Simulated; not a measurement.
System: sum formula WOCl$_{2}$, net charge 0, triplet state. The spin state was set by rule; other spins were not relaxed. 
Geometry from a B3LYP-D3(BJ)/def2-TZVP optimisation:
```xyz
4

W     -0.1567    -0.1400    -0.0267
O     -1.4054    -1.2558    -0.2397
Cl    -0.4047     1.9865    -0.8384
Cl     1.7479    -0.7862     1.0675
```
Charge 0, spin multiplicity 3.

Total electronic energies in hartree. Valence correlation only, unless marked. Open shells are spin-unrestricted. Spin-orbit coupling is left out. The frozen core is the preceding noble-gas configuration, with the filled d and f shells of earlier blocks. Past Kr the def2 sets carry scalar-relativistic core potentials. CBS marks a two-point X^-3 extrapolation of the correlation energy; Hartree-Fock from the larger set. [CCSD(T)-MP2]/basis is that difference in the basis named.

The UHF reference is spin-contaminated (<S^2> 0.12 over the pure value in the largest basis). 

```json
[
 {"level": "HF/def2-TZVPPD", "program": "unnamed code", "energy (Eh)": "-1060.47307"},
 {"level": "RI-HF/def2-TZVPP", "program": "unnamed code", "energy (Eh)": "-1060.47155"},
 {"level": "PBE/def2-TZVPD", "program": "unnamed code", "energy (Eh)": "-1062.51910"},
 {"level": "PBE-D3(BJ)/def2-TZVPD", "program": "unnamed code + dftd3", "energy (Eh)": "-1062.52324"},
 {"level": "r2SCAN-D4/def2-TZVPD", "program": "unnamed code + dftd4", "energy (Eh)": "-1062.87080"},
 {"level": "r2SCANh/def2-TZVPD", "program": "unnamed code", "energy (Eh)": "-1062.83399"},
 {"level": "HSE06-D4/def2-TZVPD", "program": "unnamed code + dftd4", "energy (Eh)": "-1062.51233"},
 {"level": "B2PLYP-D3(BJ)/def2-TZVPD", "program": "unnamed code + dftd3", "energy (Eh)": "-1062.42855"},
 {"level": "RPA@PBE/def2-TZVPP", "program": "unnamed code", "energy (Eh)": "-1061.65118"},
 {"level": "MP2/CBS(def2-TZVPP,def2-QZVPP)", "program": "unnamed code", "energy (Eh)": "-1061.4187"},
 {"level": "RI-MP2/def2-QZVPP", "program": "unnamed code", "energy (Eh)": "-1061.36974"},
 {"level": "SCS-MP2/def2-QZVPP", "program": "unnamed code", "energy (Eh)": "-1061.33081"},
 {"level": "CCSD/def2-SVP", "program": "unnamed code", "energy (Eh)": "-1060.65239"},
 {"level": "RI-MP2/CBS(def2-TZVPP,def2-QZVPP)+[CCSD(T)-MP2]/def2-QZVPP", "program": "unnamed code", "energy (Eh)": "-1061.4739"},
 {"level": "CCSD(T)/CBS(def2-TZVPP,def2-QZVPP)", "program": "unnamed code", "energy (Eh)": "-1061.4742"}
]
```

Totals of different functionals don't rank their quality; only differences between species are comparable.
